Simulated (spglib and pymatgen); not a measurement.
Rb3Ca2Cl7: tetragonal, a = 5.3565 Å, b = 5.3565 Å, c = 27.1766 Å, α = 90.00°, β = 90.00°, γ = 90.00°.

Problem. Compute d for (1 2 -2) and (203) and their interplanar angle.

Solution. d(1 2 -2) = 2.359 Å, d(203) = 2.568 Å, angle between normals 68.1°; both lie in the zone [6 -7 -4].

Problem. Give the spacings of the planes (111) and (3 2 -1) and the angle between them.

Solution. d(111) = 3.751 Å, d(3 2 -1) = 1.483 Å, angle between normals 15.8°; both lie in the zone [-3 4 -1].

Problem. Compute d for (-1 3 1) and (3 1 -1) and their interplanar angle.

Solution. d(-1 3 1) = 1.691 Å, d(3 1 -1) = 1.691 Å, angle between normals 90.2°; both lie in the zone [-2 1 -5].

Structure: Materials Project mp-1209277, relaxed with DFT. Worked out with spglib and pymatgen to 0.01 Å.
